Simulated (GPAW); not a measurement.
Band structure of CsGeI₃ (P1, 5 atoms in the cell).

```xyz
5
Lattice="4.3534 -4.2242 0.0000 4.3534 4.2242 0.0000 -0.3243 0.0000 6.1195" Properties=species:S:1:pos:R:3 pbc="T T T"
Cs     7.7328    -0.0072     3.6105
Ge     3.1925     0.0025     0.8175
I      3.4086     0.0048     3.5413
I      5.7351    -2.1721     0.5736
I      5.7776     2.1720     0.5630
```

Computed with PBEsol, GPAW PAW datasets PBEsol (made by gpaw-setup) (plane waves; GPAW 25.7.0).

Settings: mode = pw; ecut = 600 eV; xc = PBEsol; kpts = 2 2 2; mesh shift (steps) = 0 0 0; occupations.name = fermi-dirac; occupations.width = 0 eV; nbands = -8; convergence.bands = -6; symmetry.symmorphic = false; symmetry.tolerance = 0.0005; maxiter = 100; bandpath_npoints = 40.

The starting cell comes from a database of computed structures (which also holds hypothetical and non-ambient phases and stackings), without a prior relaxation at this level. Its atoms were displaced at random from the sites of space group no. 8. Spin-orbit coupling is off.

Problem. Predict the gap along the standard path and the places of the band edges.

Solution. The gap along the path is 0.94 eV, direct at L to within 0.01 eV. Another conduction valley lies within 0.1 eV, so the order of the valleys is not sure.

Levels in eV from the top of the valence band on the SCF mesh, bands 14 to 21:
| point | 14 | 15 | 16 | 17 | 18 | 19 | 20 | 21 |
|---|---|---|---|---|---|---|---|---|
| Γ | -1.54 | -1.44 | -1.43 | -1.41 | 2.85 | 3.32 | 3.64 | 3.68 |
| Y | -1.04 | -1.02 | -0.97 | -0.05 | 0.96 | 1.36 | 1.49 | 3.67 |
| F | -1.07 | -1.04 | -0.97 | -0.09 | 0.99 | 1.40 | 1.57 | 3.70 |
| L | -1.02 | -1.00 | -0.97 | 0.00 | 0.94 | 1.33 | 1.39 | 3.65 |
| Z | -1.81 | -1.73 | -1.53 | -1.13 | 1.85 | 3.99 | 4.48 | 4.61 |
| H | -1.03 | -1.01 | -0.97 | -0.02 | 0.96 | 1.34 | 1.43 | 3.66 |
| Y1 | -1.04 | -1.02 | -0.97 | -0.05 | 0.96 | 1.36 | 1.49 | 3.67 |
| X | -1.92 | -1.87 | -0.98 | -0.47 | 1.39 | 1.72 | 4.33 | 4.92 |
